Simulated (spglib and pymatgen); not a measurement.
Space group C2/m (No. 12); a = 5.569 Å, b = 9.619 Å, c = 5.787 Å, α = γ = 90.00°, β = 108.98°

| atom | site | symmetry | x | y | z |
|---|---|---|---|---|---|
| Na | 2d | 2/m | 0.0000 | 0.5000 | 0.5000 |
| Na | 4h | 2 | 0.5000 | 0.3287 | 0.5000 |
| Mn | 4g | 2 | 0.0000 | 0.3338 | 0.0000 |
| Sb | 2a | 2/m | 0.0000 | 0.0000 | 0.0000 |
| O | 4i | m | 0.2642 | 0.5000 | 0.2055 |
| O | 8j | 1 | 0.2223 | 0.1531 | 0.2092 |

### Question
Which reflections appear in the electron diffraction pattern down [111]?

### Answer
one of each Friedel pair, out to 0.95 1/Å (kinematic intensities, thin crystal, no double diffraction; above 0.5 % of the strongest):

| hkl | g (1/Å) | d (Å) | I (%) |
|---|---|---|---|
| 1 -1 0 | 0.216 | 4.619 | 2.8 |
| 1 1 -2 | 0.368 | 2.719 | 0.6 |
| 2 0 -2 | 0.433 | 2.309 | 100 |
| 1 -3 2 | 0.559 | 1.790 | 17 |
| 3 -1 -2 | 0.577 | 1.732 | 1.9 |
| 3 -3 0 | 0.649 | 1.540 | 7.5 |
| 2 2 -4 | 0.736 | 1.359 | 0.5 |
| 1 3 -4 | 0.760 | 1.316 | 12 |
| 4 0 -4 | 0.866 | 1.155 | 21 |
| 5 -3 -2 | 0.952 | 1.050 | 1.7 |

The structure is the DFT-relaxed one (GGA, GGA+U or r2SCAN) of Materials Project entry mp-985626. Worked out with spglib and pymatgen to 0.01 Å.
